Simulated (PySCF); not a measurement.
Gas-phase reaction: 4 GeH3 + 2 GeHF3 ⇌ Ge3H8 + 3 GeH2F2

Computed with PySCF and rigid-rotor harmonic-oscillator thermochemistry at 1 bar. † marks an energy on the PBE0/def2-TZVP geometry and frequencies; other levels use their own. MP2 and CCSD(T) freeze the core. 6-31G* has spherical d functions here. Open shells (unrestricted): GeH3 (multiplicity 2); the rest are closed-shell singlets. B3LYP is the form with VWN-RPA correlation. Ge: all electrons, no relativistic terms. GeH3, GeHF3, GeH2F2: computed as isolated molecules; such fragments, hydroxides, amides, oligomers or adducts are transient or little studied in the gas. MP2 isn't extrapolated to the basis-set limit; its ΔH°(298 K) is -538.4 kJ in def2-SVP and -584.1 kJ in def2-TZVPP. CCSD(T) isn't extrapolated to the basis-set limit. The harmonic model lacks anharmonicity and excited electronic states, which grow with temperature; levels with a mode under 35 cm⁻¹ are left out. Internal rotation in Ge3H8 is treated as a harmonic vibration of one conformer, which makes the entropy rough.

```
level               ΔE electronic, kJ  ΔH°(298 K), kJ  ΔS°(298 K), J/K  ΔG°(2000 K), kJ
------------------  -----------------  --------------  ---------------  ---------------
B3LYP/def2-TZVP†                 -564            -539             -290                1
CCSD(T)/def2-SVP†                -555            -530             -290                9
HF/6-31G*                        -428            -401             -292              148
MP2/def2-TZVPP†                  -609            -584             -290              -44
PBE/def2-SVP                     -581            -556             -289              -19
PBE/def2-TZVP†                   -582            -557             -290              -17
PBE0/def2-SVP†                   -584            -559             -290              -20
PBE0/def2-TZVP                   -581            -556             -290              -16
LDA/def2-TZVP†                   -669            -644             -290             -104
ωB97M-V/def2-TZVP†               -592            -567             -290              -27
ωB97X-V/def2-TZVP†               -621            -596             -290              -56
```
ΔH° is lowest at LDA/def2-TZVP† and highest at HF/6-31G*. No reference value is set beside these.
